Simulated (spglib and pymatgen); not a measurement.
Space group R-3m, hexagonal axes (No. 166); a = b = 4.3927 Å, c = 52.9018 Å, α = β = 90.00°, γ = 120.00°

| atom | site | symmetry | x | y | z |
|---|---|---|---|---|---|
| Sn | 3a | -3m | 0.0000 | 0.0000 | 0.0000 |
| Pb | 6c | 3m | 0.0000 | 0.0000 | 0.3998 |
| Pb | 6c | 3m | 0.0000 | 0.0000 | 0.2000 |
| Se | 6c | 3m | 0.0000 | 0.0000 | 0.3013 |
| Se | 3b | -3m | 0.0000 | 0.0000 | 0.5000 |
| Se | 6c | 3m | 0.0000 | 0.0000 | 0.0998 |

In the conventional cell, repeated periodically, the Se atom at (0.0000, 0.0000, 0.5000) of the first cell is removed; no atom relaxes.

Problem. What space group results, and how do the sites split?

Solution. Trigonal, point group -3m (order 12, from 12), Pearson symbol hP29. (No energy is implied.) Sites in one of the equivalent settings:

Space group P-3m1 (No. 164); a = b = 4.3927 Å, c = 52.9018 Å, α = β = 90.00°, γ = 120.00°

```tsv
atom	site	symmetry	x	y	z
Sn	1a	-3m.	0.0000	0.0000	0.0000
Pb	2d	3m.	0.3333	0.6667	0.0664
Pb	2d	3m.	0.3333	0.6667	0.2669
Pb	2d	3m.	0.6667	0.3333	0.1333
Pb	2c	3m.	0.0000	0.0000	0.2000
Se	2c	3m.	0.0000	0.0000	0.3013
Se	2d	3m.	0.6667	0.3333	0.0321
Se	2d	3m.	0.3333	0.6667	0.1667
Se	2d	3m.	0.6667	0.3333	0.2335
Se	2c	3m.	0.0000	0.0000	0.0998
Sn	2d	3m.	0.6667	0.3333	0.3333
Pb	2c	3m.	0.0000	0.0000	0.3998
Pb	2d	3m.	0.3333	0.6667	0.4666
Se	2d	3m.	0.3333	0.6667	0.3654
Se	2d	3m.	0.6667	0.3333	0.4332
```

Coordinates from mp-1218958 of the Materials Project (computed, not measured). By spglib and pymatgen, symprec 0.01 Å.
